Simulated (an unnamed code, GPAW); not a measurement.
# Optical response of CaCdHgAs2 (model structure)

Aim: the dielectric function of CaCdHgAs2 (model structure), and the optical constants that follow from it. The structure is a model built here, which may or may not match a known phase. It was built so: 1 of the 2 Cd atoms of the cell replaced by Hg in the P-3m1 structure of CaCd2As2. The cell is first relaxed with the unnamed code.

Program: GPAW 26.7.0. Level of theory: DFT, LDA, plane-wave PAW (GPAW data sets), scalar-relativistic, RPA, optical limit. Results are calculated unless marked as measured.

### 1. Starting point

Symmetry: P3m1, No. 156, trigonal system. Conventional cell: a = 4.323 Å, b = 4.323 Å, c = 7.073 Å, α = 90.00°, β = 90.00°, γ = 120.00°. Nearest to Hg lie 4 As at 2.66 to 2.79 Å. Nearest to Cd lie 4 As at 2.66 to 2.79 Å. Nearest to As lie 3 Cd at 2.66 Å and 1 Hg at 2.79 Å and 3 Ca at 3.01 Å. Nearest to As lie 3 Hg at 2.66 Å and 1 Cd at 2.79 Å and 3 Ca at 3.01 Å. Nearest to Ca lie 6 As at 3.01 Å. 1 of the 2 Cd atoms of the cell replaced by Hg in the P-3m1 structure of CaCd2As2. Farther neighbours are not listed.

Coordinates:

```cif
data_structure
_symmetry_space_group_name_H-M 'P3m1'
_symmetry_Int_Tables_number 156
_cell_length_a 4.3234
_cell_length_b 4.3234
_cell_length_c 7.0735
_cell_angle_alpha 90.000
_cell_angle_beta 90.000
_cell_angle_gamma 120.000
_cell_volume 114.50
loop_
_atom_site_label
_atom_site_type_symbol
_atom_site_symmetry_multiplicity
_atom_site_Wyckoff_symbol
_atom_site_fract_x
_atom_site_fract_y
_atom_site_fract_z
_atom_site_occupancy
Hg1 Hg 1 a 0.00000 0.00000 0.36690 1
Cd1 Cd 1 c 0.66667 0.33333 0.63310 1
As1 As 1 a 0.00000 0.00000 0.76180 1
As2 As 1 c 0.66667 0.33333 0.23820 1
Ca1 Ca 1 b 0.33333 0.66667 0.00000 1
```

### 2. Relaxation

The structure was built or cut out here, so it is relaxed before any spectrum is computed.

This step: DFT, LDA, plane-wave PAW, default files, scalar-relativistic, relaxation (unnamed code).

input.yaml

```yaml
crystal:
  lattice:
    - [4.32344615, 0.0, 0.0]
    - [-2.16172308, 3.7442142, 0.0]
    - [0.0, 0.0, 7.07347692]
  atoms:
    - { symbol: Hg, position: [0.66666667, 0.33333333, 0.3669] }
    - { symbol: Cd, position: [0.33333333, 0.66666667, 0.6331] }
    - { symbol: As, position: [0.66666667, 0.33333333, 0.7618] }
    - { symbol: As, position: [0.33333333, 0.66666667, 0.2382] }
    - { symbol: Ca, position: [0.0, 0.0, 0.0] }
kpoints:
  mp_grid: { grid: [6, 6, 3] }
scf:
  occupations: { method: fermi_dirac, width: 0.05 }
hamiltonian:
  xc: lda
output:
  forces: true
  stress: true
relax:
  f_tol: 0.02
  max_steps: 50
  cell: {}
```

Run with:

```
dft run input.yaml --threads 1 --pin off --max-ram 4096MiB --backend cpu --events-out ev --progress --plain --runs-dir out
```

Numbers of over 12 decimals in the logs are rounded to 6 here.

Log:

```text
Engine: dft, aarch64-unknown-linux-gnu
Pseudopotentials: kind: paw
Pseudopotential: Hg, paw, valence charge 20, recommended cutoff 420 eV (normal), Hg.paw
Pseudopotential: Cd, paw, valence charge 20, recommended cutoff 420 eV (normal), Cd.paw
Pseudopotential: As, paw, valence charge 15, recommended cutoff 420 eV (normal), As.paw
Pseudopotential: Ca, paw, valence charge 10, recommended cutoff 420 eV (normal), Ca.paw
Functional definition: SPW92
  exchange = slater_x
  correlation = pw_c
Crystal: 5 atoms, lattice volume = 114.505 Å³
Basis set: ecut = 420 eV, 2249 PW (Γ)
Bands: 48, of which v1, the nominal top of the filled ones, is band 40 counted from 1 (39 counted from 0)
Symmetry: 6 space group operations
Space group: P3m1 (ITA 156), of the structure as read, at distance tolerance 4.9e-5 Å
k-points: 17 of 108 (time reversal used)
Non-local potential: Hg, projectors of the file, l = 0: 3, l = 1: 2, l = 2: 2, l = 3: 1
Non-local potential: Cd, projectors of the file, l = 0: 3, l = 1: 2, l = 2: 2, l = 3: 1
Non-local potential: As, projectors of the file, l = 0: 2, l = 1: 2, l = 2: 3, l = 3: 1
Non-local potential: Ca, projectors of the file, l = 0: 3, l = 1: 2, l = 2: 2
PAW form: soft (Blöchl's): semilocal exchange-correlation on the pseudo side does not see the compensation charge
PAW frozen core: Hg, regenerated for the run's functional, and the local potential with it (the file was generated under x = pbe(κ = 0.804, μ = 0.219515), c = pbe(β = 0.066725))
PAW frozen core: Cd, regenerated for the run's functional, and the local potential with it (the file was generated under x = pbe(κ = 0.804, μ = 0.219515), c = pbe(β = 0.066725))
PAW frozen core: As, regenerated for the run's functional, and the local potential with it (the file was generated under x = pbe(κ = 0.804, μ = 0.219515), c = pbe(β = 0.066725))
PAW frozen core: Ca, regenerated for the run's functional, and the local potential with it (the file was generated under x = pbe(κ = 0.804, μ = 0.219515), c = pbe(β = 0.066725))
PAW one-centre angular grid: Hg, 590 points (default); XC on 64 Gauss nodes
PAW one-centre angular grid: Cd, 590 points (default); XC on 64 Gauss nodes
PAW one-centre angular grid: As, 590 points (default); XC on 64 Gauss nodes
PAW one-centre angular grid: Ca, 110 points (default); XC on 64 Gauss nodes
Initial density: superposition of atomic densities (neutral atoms: chi_scale 0, normalization atom), corrected by the library's trained network
Initial wavefunctions: pseudopotential atomic-orbital guess
Functional: x = slater, c = lda
SCF iter   1: F=—  HF=-32962.860998 eV  |F-HF|=—  |Δ(HF+E_count)|=         —  Δρ=6.35e-3  dr2=4.58e-2  ethr=1.77e-3  ⟨swp⟩=8.2  Hψ=3249  notcnv=0  defer=2
preconditioner: auto → Kerker (q_TF=auto, 2.570 Å⁻¹)  [metal: Δε(μ)=0.097 eV  Ē_g=12.091 eV  σ=0.050 eV  W_gap=0.43  n_scr=34 (ndim 8)  ℏωp=22.5 eV  f_vac=0.036  D(μ)=0.23/eV (n_scr^D=0)]
SCF iter   2: F=—  HF=-32962.853473 eV  |F-HF|=—  |Δ(HF+E_count)|=   7.52e-3  Δρ=3.17e-3  dr2=1.51e-2  ethr=5.72e-5  ⟨swp⟩=2.0  Hψ=1333  notcnv=0  defer=23
SCF iter   3: F=—  HF=-32962.850906 eV  |F-HF|=—  |Δ(HF+E_count)|=   2.57e-3  Δρ=9.63e-4  dr2=3.32e-3  ethr=1.89e-5  ⟨swp⟩=2.0  Hψ=825  notcnv=0  defer=23
SCF iter   4: F=—  HF=-32962.850369 eV  |F-HF|=—  |Δ(HF+E_count)|=   5.37e-4  Δρ=3.33e-4  dr2=3.78e-4  ethr=4.15e-6  ⟨swp⟩=2.0  Hψ=883  notcnv=0  defer=23
SCF iter   5: F=—  HF=-32962.850315 eV  |F-HF|=—  |Δ(HF+E_count)|=   5.46e-5  Δρ=1.84e-4  dr2=1.15e-4  ethr=4.73e-7  ⟨swp⟩=2.0  Hψ=1318  notcnv=0  defer=23
SCF iter   6: F=—  HF=-32962.850287 eV  |F-HF|=—  |Δ(HF+E_count)|=   2.79e-5  Δρ=8.21e-5  dr2=2.19e-5  ethr=1.44e-7  ⟨swp⟩=2.0  Hψ=1318  notcnv=0  defer=23
SCF iter   7: F=—  HF=-32962.850318 eV  |F-HF|=—  |Δ(HF+E_count)|=   3.11e-5  Δρ=2.84e-5  dr2=1.63e-6  ethr=2.74e-8  ⟨swp⟩=2.0  Hψ=1063  notcnv=0  defer=23
SCF iter   8: F=—  HF=-32962.850318 eV  |F-HF|=—  |Δ(HF+E_count)|=   4.17e-8  Δρ=8.18e-6  dr2=1.20e-7  ethr=2.03e-9  ⟨swp⟩=2.0  Hψ=975  notcnv=0  defer=24
SCF iter   9: F=-32962.850318 eV  HF=-32962.850318 eV  |F-HF|=1.31e-8  |Δ(HF+E_count)|=   3.37e-9  Δρ=3.04e-6  dr2=2.23e-8  ethr=1.25e-10  ⟨swp⟩=4.0  Hψ=2367  notcnv=0
SCF 1 converged in 9 iterations: F = -32962.850318 eV  dr2 = 2.23e-8
  greatest PAW one-centre occupation: 1.000 electrons in one spin orbital (limit 2), on the Cd atom at site 1 (counted from 0), in its partial waves of l = 0
relax step   1: F+E_penalty+E_count = -32962.85031784 eV  Δ(F+E_penalty+E_count) = +0.000e0 eV  max|allowed force component| = 3.160e-1 eV/Å  Δτ_max = 0.0000 Å  P = +0.074 GPa  Ω = 114.505 Å³  (9 SCF iters, dr2 threshold 1.00e-7 eV, accepted)
Crystal: 5 atoms, lattice volume = 113.867 Å³
Initial density: handed on by an earlier stage of this run
Initial wavefunctions: those handed on with the density
iter 1 solved again at ethr=2.77e-5 eV; its pass at ethr=3.10e-3 eV (dr2=2.22e-2 eV) is discarded
SCF iter   1: F=—  HF=-32962.867786 eV  |F-HF|=—  |Δ(HF+E_count)|=         —  Δρ=4.47e-3  dr2=2.22e-2  ethr=2.77e-5  ⟨swp⟩=1.7  Hψ=3632  notcnv=0
preconditioner: auto → Resta (q_TF=auto, 2.572 Å⁻¹)  ε∞=4.5  [insulator: Δε(μ)=0.127 eV  Ē_g=12.032 eV  σ=0.050 eV  W_gap=0.55  n_scr=34 (ndim 8)  ℏωp=22.6 eV  f_vac=0.037  D(μ)=0.23/eV (n_scr^D=0)  ε∞_Penn≈4.5]
SCF iter   2: F=—  HF=-32962.861620 eV  |F-HF|=—  |Δ(HF+E_count)|=   6.17e-3  Δρ=2.20e-3  dr2=4.92e-3  ethr=2.77e-5  ⟨swp⟩=2.1  Hψ=1078  notcnv=0
SCF iter   3: F=—  HF=-32962.860089 eV  |F-HF|=—  |Δ(HF+E_count)|=   1.53e-3  Δρ=3.55e-4  dr2=1.51e-4  ethr=6.15e-6  ⟨swp⟩=2.0  Hψ=1422  notcnv=0
SCF iter   4: F=—  HF=-32962.860031 eV  |F-HF|=—  |Δ(HF+E_count)|=   5.74e-5  Δρ=1.31e-4  dr2=2.14e-5  ethr=1.89e-7  ⟨swp⟩=2.0  Hψ=1343  notcnv=0
SCF iter   5: F=—  HF=-32962.860026 eV  |F-HF|=—  |Δ(HF+E_count)|=   5.42e-6  Δρ=4.28e-5  dr2=2.59e-6  ethr=2.68e-8  ⟨swp⟩=2.0  Hψ=1343  notcnv=0
SCF iter   6: F=-32962.860026 eV  HF=-32962.860026 eV  |F-HF|=1.44e-7  |Δ(HF+E_count)|=   1.01e-7  Δρ=1.44e-5  dr2=2.84e-7  ethr=6.25e-10  ⟨swp⟩=4.0  Hψ=2896  notcnv=0
SCF 2 converged in 6 iterations: F = -32962.860026 eV  dr2 = 2.84e-7
relax step   2: F+E_penalty+E_count = -32962.86002563 eV  Δ(F+E_penalty+E_count) = -9.708e-3 eV  max|allowed force component| = 2.505e-1 eV/Å  Δτ_max = 0.0842 Å  P = -0.499 GPa  Ω = 113.867 Å³  energy of the carried Pulay correction = +1.073e-4 eV  (6 SCF iters, dr2 threshold 5.00e-7 eV, accepted)
Crystal: 5 atoms, lattice volume = 113.737 Å³
Basis set: ecut = 420 eV, 2237 PW (Γ)
iter 1 solved again at ethr=3.80e-6 eV; its pass at ethr=3.10e-3 eV (dr2=3.04e-3 eV) is discarded
SCF iter   1: F=—  HF=-32962.870802 eV  |F-HF|=—  |Δ(HF+E_count)|=         —  Δρ=1.68e-3  dr2=2.80e-3  ethr=3.80e-6  ⟨swp⟩=2.1  Hψ=3578  notcnv=0
preconditioner: auto → Resta (q_TF=auto, 2.573 Å⁻¹)  ε∞=4.5  [insulator: Δε(μ)=0.159 eV  Ē_g=12.090 eV  σ=0.050 eV  W_gap=0.66  n_scr=34 (ndim 8)  ℏωp=22.6 eV  f_vac=0.035  D(μ)=0.20/eV (n_scr^D=0)  ε∞_Penn≈4.5]
SCF iter   2: F=—  HF=-32962.870046 eV  |F-HF|=—  |Δ(HF+E_count)|=   7.55e-4  Δρ=7.95e-4  dr2=4.99e-4  ethr=3.50e-6  ⟨swp⟩=2.0  Hψ=992  notcnv=0
SCF iter   3: F=—  HF=-32962.869915 eV  |F-HF|=—  |Δ(HF+E_count)|=   1.31e-4  Δρ=1.70e-4  dr2=2.80e-5  ethr=6.24e-7  ⟨swp⟩=2.0  Hψ=1342  notcnv=0
SCF iter   4: F=—  HF=-32962.869908 eV  |F-HF|=—  |Δ(HF+E_count)|=   7.17e-6  Δρ=4.84e-5  dr2=3.32e-6  ethr=3.51e-8  ⟨swp⟩=2.0  Hψ=1343  notcnv=0
SCF iter   5: F=-32962.869907 eV  HF=-32962.869907 eV  |F-HF|=8.41e-8  |Δ(HF+E_count)|=   8.92e-7  Δρ=1.82e-5  dr2=4.98e-7  ethr=6.25e-10  ⟨swp⟩=4.3  Hψ=2881  notcnv=0
SCF 3 converged in 5 iterations: F = -32962.869907 eV  dr2 = 4.98e-7
relax step   3: F+E_penalty+E_count = -32962.86990735 eV  Δ(F+E_penalty+E_count) = -9.882e-3 eV  max|allowed force component| = 4.130e-2 eV/Å  Δτ_max = 0.0317 Å  P = -0.115 GPa  Ω = 113.737 Å³  energy of the carried Pulay correction = +1.293e-4 eV  (5 SCF iters, dr2 threshold 5.00e-7 eV, accepted)
[...]
relax step   4: F+E_penalty+E_count = -32962.87013152 eV  Δ(F+E_penalty+E_count) = -2.242e-4 eV  max|allowed force component| = 9.680e-3 eV/Å  Δτ_max = 0.0038 Å  P = -0.001 GPa  Ω = 113.590 Å³  energy of the carried Pulay correction = +1.543e-4 eV  (5 SCF iters, dr2 threshold 1.07e-7 eV, accepted)
Initial wavefunctions: pseudopotential atomic-orbital guess (no wavefunctions were taken with the density)
iter 1 solved again at ethr=6.65e-7 eV; its pass at ethr=3.10e-3 eV (dr2=5.32e-4 eV) is discarded
SCF iter   1: F=—  HF=-32962.869973 eV  |F-HF|=—  |Δ(HF+E_count)|=         —  Δρ=9.37e-5  dr2=2.94e-7  ethr=6.65e-7  ⟨swp⟩=2.9  Hψ=5154  notcnv=0
eigensolver tolerance schedule: the retry pair's looser diagonalisation over-reported the residual by 1809.36 of it (diagonalisation noise at 0.63 of the residual, at the tolerance the schedule requests for it); recorded, not acted on — ethr = c·dr2/N_el stays at c = 1.0e-1
preconditioner: auto → Resta (q_TF=auto, 2.573 Å⁻¹)  ε∞=4.5  [insulator: Δε(μ)=0.169 eV  Ē_g=12.095 eV  σ=0.050 eV  W_gap=0.68  n_scr=34 (ndim 8)  ℏωp=22.6 eV  f_vac=0.035  D(μ)=0.18/eV (n_scr^D=0)  ε∞_Penn≈4.5]
SCF iter   2: F=—  HF=-32962.869994 eV  |F-HF|=—  |Δ(HF+E_count)|=   2.04e-5  Δρ=4.75e-5  dr2=8.46e-8  ethr=3.67e-10  ⟨swp⟩=2.9  Hψ=1550  notcnv=0
SCF iter   3: F=—  HF=-32962.869996 eV  |F-HF|=—  |Δ(HF+E_count)|=   2.22e-6  Δρ=4.75e-6  dr2=4.84e-9  ethr=1.06e-10  ⟨swp⟩=2.0  Hψ=1370  notcnv=0
SCF iter   4: F=—  HF=-32962.869996 eV  |F-HF|=—  |Δ(HF+E_count)|=   1.82e-8  Δρ=9.01e-7  dr2=1.11e-9  ethr=6.04e-12  ⟨swp⟩=2.0  Hψ=1342  notcnv=0
SCF iter   5: F=—  HF=-32962.869996 eV  |F-HF|=—  |Δ(HF+E_count)|=  4.80e-10  Δρ=3.41e-7  dr2=1.80e-10  ethr=1.38e-12  ⟨swp⟩=1.9  Hψ=851  notcnv=0
SCF iter   6: F=-32962.869996 eV  HF=-32962.869996 eV  |F-HF|=0.00e0  |Δ(HF+E_count)|=  7.28e-11  Δρ=7.71e-8  dr2=6.19e-12  ethr=1.00e-12  ⟨swp⟩=4.0  Hψ=2537  notcnv=0
SCF 5 converged in 6 iterations: F = -32962.869996 eV  dr2 = 6.19e-12
relax step   5: F+E_penalty+E_count = -32962.86999581 eV  Δ(F+E_penalty+E_count) = +1.357e-4 eV  max|allowed force component| = 9.720e-3 eV/Å  Δτ_max = 0.0000 Å  P = -0.001 GPa  Ω = 113.590 Å³  stress off target by 8.11e-3 GPa  SCF on the basis re-selected at this cell (its energy is not comparable with the rows above)  (6 SCF iters)
basis re-selected at this cell: Δ(F+E_penalty+E_count) = +1.357e-4 eV, ΔP = -0.000 GPa vs the last step (what re-selecting the basis moved, of the pressure what is left beyond the Pulay correction that the steps carried, after the strain that the cell walked since its last selection, with what the two solves' SCF thresholds leave and, on support functions, any second-order correction that the steps lacked; it is no m [...]
SCF converged after 6 iterations
Free energy (F): -32962.869996 eV
Harris-Foulkes:  -32962.869996 eV  (|F-HF|=0.00e0)
Internal energy: -32962.868281 eV  (E = F + TS)
E sigma→0 (E₀):  -32962.869139 eV
Entropy (-TS):   -0.001715 eV (-0.343 meV/atom)
Fermi energy:    11.475028 eV
--- Per-component energies (eV) ---
  E_band       = -1444.927071
  E_kinetic    = 1598.327565
  E_local      = -10727.907525  (includes V_loc(G=0)·N_el)
  E_nonlocal   = -1143.743698
  E_hartree    = 5121.891356
  E_xc         = -690.828924
  E_vxc        = -816.764582  (∫ρ·V_xc dr)
  E_paw        = -17924.864445  (= ΣΔE_a)
  E_vpaw       = -598.622340  (= ΣTr[D̂ρ^β])
  E_aug_tail   = 0.000893  (compensation charges beyond the density's cutoff)
  E_ewald      = -9201.519790
  E_core_change = 5.776287  (= ΣΔE_core)
  E_smearing   = -0.001715  (= −TS)
  E_closure    = 0.000000  (closes the sum)
  Σ components = -32962.869996   (vs F -32962.869996, Δ=0.00e0)
--- Forces (eV/Å), atoms counted from 1 ---
  atom   1  Hg     0.00000000    -0.00000000    -0.00938723
  atom   2  Cd     0.00000000    -0.00000000    -0.00524607
  atom   3  As    -0.00000000     0.00000000     0.00971970
  atom   4  As     0.00000000     0.00000000     0.00939823
  atom   5  Ca     0.00000000     0.00000000    -0.00448703
  max |Σ_I F_I| component: 2.39e-6 eV/Å
--- Stress (GPa, compression-positive) ---
        0.002313      -0.000000       0.000000
        0.000000       0.002313       0.000000
        0.000000       0.000000      -0.008109
  P = ⅓ Tr σ = -0.0012 GPa (-0.012 kbar)
--- Relaxed structure (4 steps of the walk, 4 accepted, 1 SCFs on fresh bases) ---
  F+E_penalty+E_count = -32962.86999581 eV   max|allowed force component| = 9.720e-3 eV/Å   (the final SCF, on the basis selected at the relaxed cell)
  cell:  # Å, volume = 113.5895 Å³
    - [4.341792, 2.899000802350716e-9, 0]
    - [-2.170896, 3.760102, 0]
    - [0, 0, 6.957762]
  atoms:
    - { symbol: Hg, position: [0.666667, 0.333333, 0.360918] }
    - { symbol: Cd, position: [0.333333, 0.666667, 0.636643] }
    - { symbol: As, position: [0.666667, 0.333333, 0.769012] }
    - { symbol: As, position: [0.333333, 0.666667, 0.232875] }
    - { symbol: Ca, position: [0, 0, 0.000551056] }
```

Run time: 42 s. Hardware: 1 thread of Arm Neoverse V1, shared host; peak memory 0.39 GiB.

Step by step:

```csv
step,energy less that of the first step (eV),largest force component (eV/Å),pressure (GPa),volume (Å³)
1,0.0000,0.3160,0.07,114.50
2,-0.0097,0.2505,-0.50,113.87
3,-0.0196,0.0413,-0.11,113.74
4,-0.0198,0.0097,0.00,113.59
5*,-0.0197,0.0097,0.00,113.59
```

Relaxation steps marked * repeat the geometry before them on a plane-wave basis chosen anew for their cell, so energy and pressure can jump there.

Forces are held to the 6 operations that the run works with; a distortion that breaks them can't arise in this run.

```csv
"conventional cell, symmetrised",before,after,change
a (Å),4.323,4.342,+0.4 %
b (Å),4.323,4.342,+0.4 %
c (Å),7.073,6.958,-1.6 %
volume (Å³/atom),22.90,22.72,-0.8 %
```

The atoms that moved most (Å, as changes of fractional coordinates times the final cell):

```csv
atom,dx,dy,dz,length
As3,0.000,0.000,0.050,0.050
Hg1,0.000,0.000,-0.042,0.042
As4,0.000,0.000,-0.037,0.037
Cd2,0.000,0.000,0.025,0.025
```

The relaxed structure:

```xyz
5
Lattice="4.3418 0.0000 0.0000 -2.1709 3.7601 0.0000 0.0000 0.0000 6.9578" Properties=species:S:1:pos:R:3 pbc="T T T"
Hg    2.1709    1.2534    2.5112
Cd    0.0000    2.5067    4.4296
As    2.1709    1.2534    5.3506
As    0.0000    2.5067    1.6203
Ca    0.0000    0.0000    0.0038
```

The relaxation ends with a largest force component of 0.0097 eV/Å and a pressure of 0.00 GPa.

[end of part 1 of 2]

[Machine, clock and banner lines and Python warnings are left out of the logs.]

[Logs are printed without paths, hosts, clocks, repeated set-up lines and the standing remarks that a program may print on its own settings, such as how far it seeks lower states.]

[Hosts, paths, dates, database ids (printed as entryN), source tags and the programs' standing remarks are cut or masked in the printed files.]
